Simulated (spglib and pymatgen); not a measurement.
# Tb(SiNi$_{5}$)$_{2}$ structure problem

```cif
data_Ni20Si4Tb2
_chemical_formula_sum 'Tb2 Si4 Ni20'
_space_group_name_H-M_alt 'P4/nmm :1'
_space_group_IT_number 129
_space_group_name_Hall 'P 4ab 2ab -1ab'
_cell_length_a 8.09604
_cell_length_b 8.09604
_cell_length_c 4.63398
_cell_angle_alpha 90.000
_cell_angle_beta 90.000
_cell_angle_gamma 90.000
loop_
_space_group_symop_operation_xyz
  'x, y, z'
  '-y+1/2, x+1/2, z'
  '-x, -y, z'
  'y+1/2, -x+1/2, z'
  'x+1/2, -y+1/2, -z'
  '-y, -x, -z'
  '-x+1/2, y+1/2, -z'
  'y, x, -z'
  '-x+1/2, -y+1/2, -z'
  'y, -x, -z'
  'x+1/2, y+1/2, -z'
  '-y, x, -z'
  '-x, y, z'
  'y+1/2, x+1/2, z'
  'x, -y, z'
  '-y+1/2, -x+1/2, z'
loop_
_atom_site_label
_atom_site_type_symbol
_atom_site_symmetry_multiplicity
_atom_site_Wyckoff_symbol
_atom_site_fract_x
_atom_site_fract_y
_atom_site_fract_z
_atom_site_occupancy
Tb1 Tb 2 c 0.00000 0.50000 0.21998 1
Si1 Si 4 e 0.25000 0.25000 0.50000 1
Ni1 Ni 4 d 0.25000 0.25000 0.00000 1
Ni2 Ni 8 i 0.27447 0.00000 0.27121 1
Ni3 Ni 8 i 0.00000 0.14658 0.23806 1
```

Problem. Compute the powder pattern for Cu Kα radiation (λ = 1.54184 Å).

Solution. Simulated powder pattern, Cu Kα, λ = 1.54184 Å (kinematic, ideal powder, no thermal factors, no anomalous dispersion; the 30 strongest lines at most, above 1 %, up to 2θ = 90°):

| 2θ (°) | d (Å) | I/Imax (%) | hkl |
|---|---|---|---|
| 19.15 | 4.634 | 4.6 | (001) |
| 22.10 | 4.022 | 5.5 | (101) |
| 31.35 | 2.853 | 32 | (211) |
| 35.05 | 2.560 | 15 | (310) |
| 36.91 | 2.435 | 8.4 | (221) |
| 38.61 | 2.332 | 49 | (301) |
| 38.87 | 2.317 | 23 | (002) |
| 44.78 | 2.024 | 51 | (400) |
| 44.85 | 2.021 | 100 | (321) |
| 45.09 | 2.011 | 52 | (202) |
| 47.66 | 1.908 | 9.5 | (330) |
| 50.41 | 1.810 | 6.8 | (420) |
| 50.48 | 1.808 | 9.2 | (411) |
| 50.69 | 1.801 | 22 | (222) |
| 53.33 | 1.718 | 8.0 | (312) |
| 58.10 | 1.588 | 5.4 | (510) |
| 60.76 | 1.524 | 4.8 | (402) |
| 63.12 | 1.473 | 7.4 | (332) |
| 65.18 | 1.431 | 5.0 | (440) |
| 65.24 | 1.430 | 5.2 | (521) |
| 65.42 | 1.427 | 5.5 | (422) |
| 67.45 | 1.388 | 8.4 | (530) |
| 70.21 | 1.341 | 6.8 | (303) |
| 72.12 | 1.310 | 4.9 | (512) |
| 74.12 | 1.279 | 6.5 | (611) |
| 74.57 | 1.273 | 17 | (323) |
| 80.68 | 1.191 | 9.1 | (532) |
| 82.61 | 1.168 | 22 | (631) |
| 82.78 | 1.166 | 16 | (602) |
| 83.43 | 1.158 | 6.1 | (004) |

Coordinates from mp-21601 of the Materials Project (computed, not measured). By spglib and pymatgen, symprec 0.01 Å.
